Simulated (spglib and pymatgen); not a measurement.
## Tb(GaFe)$_{6}$ structure problem

```yaml
crystal:
  lattice:
    - [-2.50374, 4.27521, 4.30692]
    - [2.50374, -4.27521, 4.30692]
    - [2.50374, 4.27521, -4.30692]
  atoms:
    - { symbol: Tb, position: [0.00000, 0.00000, 0.00000] }
    - { symbol: Ga, position: [0.81295, 0.31295, 0.50000] }
    - { symbol: Ga, position: [0.18705, 0.68705, 0.50000] }
    - { symbol: Ga, position: [0.65424, 0.65424, 0.00000] }
    - { symbol: Ga, position: [0.34576, 0.34576, 0.00000] }
    - { symbol: Ga, position: [0.33443, 0.00000, 0.33443] }
    - { symbol: Ga, position: [0.66557, 0.00000, 0.66557] }
    - { symbol: Fe, position: [0.75689, 0.50000, 0.25689] }
    - { symbol: Fe, position: [0.24311, 0.50000, 0.74311] }
    - { symbol: Fe, position: [0.00000, 0.00000, 0.50000] }
    - { symbol: Fe, position: [0.50000, 0.50000, 0.50000] }
    - { symbol: Fe, position: [0.00000, 0.50000, 0.00000] }
    - { symbol: Fe, position: [0.50000, 0.00000, 0.00000] }
```

### Question
Give the reciprocal lattice vectors (with 2π) and the volume of the Brillouin zone.

### Answer
rows in 1/Å:
```
0.0000  0.7348  0.7294
1.2548  0.0000  0.7294
1.2548  0.7348  0.0000
```

Zone volume 1.345 Å⁻³.

### Question
Reduce the Γ-centred 10×10×10 Monkhorst–Pack mesh by symmetry and time reversal: how many points are left?

### Answer
171 of 1000.

Structure: Materials Project mp-645166, relaxed with DFT. By spglib and pymatgen, symprec 0.01 Å.
